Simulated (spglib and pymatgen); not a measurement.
```cif
data_B24Ni80Sn12
_chemical_formula_sum 'Ni80 Sn12 B24'
_space_group_name_H-M_alt 'Fm-3m'
_space_group_IT_number 225
_space_group_name_Hall '-F 4 2 3'
_cell_length_a 10.67386
_cell_length_b 10.67386
_cell_length_c 10.67386
_cell_angle_alpha 90.000
_cell_angle_beta 90.000
_cell_angle_gamma 90.000
loop_
_atom_site_label
_atom_site_type_symbol
_atom_site_symmetry_multiplicity
_atom_site_Wyckoff_symbol
_atom_site_fract_x
_atom_site_fract_y
_atom_site_fract_z
_atom_site_occupancy
Ni1 Ni 48 h 0.00000 0.17066 0.17066 1
Ni2 Ni 32 f 0.38554 0.38554 0.38554 1
Sn1 Sn 8 c 0.25000 0.25000 0.25000 1
Sn2 Sn 4 a 0.00000 0.00000 0.00000 1
B1 B 24 e 0.00000 0.00000 0.27524 1
```

**Question.** List the strongest reflections for Cu Kα radiation (λ = 1.54184 Å).

**Answer.** Simulated powder pattern, Cu Kα, λ = 1.54184 Å (kinematic, ideal powder, no thermal factors, no anomalous dispersion; the 30 strongest lines at most, above 1 %, up to 2θ = 90°):

| 2θ (°) | I/Imax (%) | hkl |
|---|---|---|
| 14.37 | 3.5 | (111) |
| 16.61 | 1.1 | (200) |
| 23.58 | 7.9 | (220) |
| 27.72 | 4.9 | (311) |
| 37.69 | 31 | (420) |
| 41.44 | 49 | (422) |
| 44.08 | 100 | (333)+(511) |
| 48.23 | 29 | (440) |
| 50.59 | 16 | (531) |
| 51.36 | 6.4 | (600)+(442) |
| 54.36 | 7.2 | (620) |
| 56.54 | 3.1 | (533) |
| 57.25 | 8.5 | (622) |
| 62.10 | 1.7 | (711)+(551) |
| 65.43 | 3.3 | (642) |
| 70.59 | 4.8 | (800) |
| 73.11 | 8.7 | (644)+(820) |
| 75.59 | 30 | (660)+(822) |
| 77.44 | 13 | (751)+(555) |
| 80.48 | 1.2 | (840) |
| 82.30 | 3.5 | (911)+(753) |
| 85.30 | 2.2 | (664) |
| 87.10 | 4.1 | (931) |

Coordinates from mp-29724 of the Materials Project (computed, not measured). (spglib and pymatgen; tolerance 0.01 Å.)
